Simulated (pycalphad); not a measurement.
An equivalent pycalphad script:

```python
from pycalphad import Database, equilibrium, calculate, variables as v
import numpy as np
db = Database('COST507.tdb')
comps = ['AL', 'CU', 'VA']
phases = ['ALCU_DELTA', 'ALCU_EPSILON', 'ALCU_ETA', 'ALCU_PRIME', 'ALCU_THETA', 'ALCU_ZETA', 'BCC_A2', 'FCC_A1', 'GAMMA_D83', 'GAMMA_H', 'LIQUID']
eq = equilibrium(db, comps, phases, {v.X('CU'): 0.894, v.T: np.arange(2050, 499, -75), v.P: 101325, v.N: 1}, output=['HM', 'SM'])
```

CALPHAD calculation (pycalphad, COST 507 light-alloy database (1999)), 1 atm. The database dates from 1999; later assessments differ in places, in temperatures and in the compounds included. Phase fractions are per mole of atoms. Kinetics are ignored, which matters at the lower temperatures.

Results at three of the temperatures:

```
T = 1975.00 K, P = 101325 Pa, N = 1 mol of atoms
G = -138651 J/mol, H = 53428 J/mol, S = 97.26 J/(mol K)  (SER reference)
chemical potentials (J/mol): Al -212122, Cu -129940
phase             fraction      x(Al)      x(Cu)
LIQUID              1.0000     0.1060     0.8940
```

```
T = 1900.00 K, P = 101325 Pa, N = 1 mol of atoms
G = -131404 J/mol, H = 51015 J/mol, S = 96.01 J/(mol K)  (SER reference)
chemical potentials (J/mol): Al -204287, Cu -122762
phase             fraction      x(Al)      x(Cu)
LIQUID              1.0000     0.1060     0.8940
```

```
T = 1450.00 K, P = 101325 Pa, N = 1 mol of atoms
G = -90067 J/mol, H = 36541 J/mol, S = 87.32 J/(mol K)  (SER reference)
chemical potentials (J/mol): Al -159712, Cu -81810
phase             fraction      x(Al)      x(Cu)
LIQUID              1.0000     0.1060     0.8940
```

Changes of the phase set, refined by bisection:

| T (K) | phases above | phases below |
|---|---|---|
| 1345.4 | LIQUID | FCC_A1 + LIQUID |
| 1342.2 | FCC_A1 + LIQUID | FCC_A1 |

FCC_A1 is fcc.
